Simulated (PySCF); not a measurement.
Gas-phase reaction: (CH3)2SiH2 + C3H8 → (CH3)3SiH + 2 CH3

Computed with PySCF (xtb for GFN2) and rigid-rotor harmonic-oscillator thermochemistry at 1 bar. † marks an energy on the PBE0/def2-TZVP geometry and frequencies; other levels use their own. 6-31G* has spherical d functions here. Open shells (unrestricted): CH3 (multiplicity 2); the rest are closed-shell singlets. GFN2 has no spin-polarisation term. B3LYP is the form with VWN-RPA correlation. The harmonic model lacks anharmonicity and excited electronic states, which grow with temperature; levels with a mode under 35 cm⁻¹ are left out. Internal rotation in (CH3)2SiH2, C3H8, (CH3)3SiH is treated as a harmonic vibration of one conformer, which makes the entropy rough.

| level | ΔE electronic, kJ | ΔH°(298 K), kJ | ΔS°(298 K), J/K | ΔG°(2000 K), kJ |
|---|---|---|---|---|
| B3LYP/def2-TZVP† | 344 | 315 | 155 | -19 |
| BLYP/def2-TZVP† | 339 | 310 | 155 | -24 |
| GFN2-xTB | 575 | 547 | 159 | 205 |
| HF/6-31G* | 259 | 224 | 162 | -133 |
| PBE/def2-SVP | 388 | 361 | 157 | 23 |
| PBE/def2-TZVP† | 364 | 336 | 155 | 2 |
| PBE0/def2-SVP† | 379 | 350 | 155 | 17 |
| PBE0/def2-TZVP | 358 | 329 | 155 | -5 |
| LDA/def2-TZVP† | 446 | 417 | 155 | 83 |
ΔH° is lowest at HF/6-31G* and highest at GFN2-xTB. No reference value is set beside these.
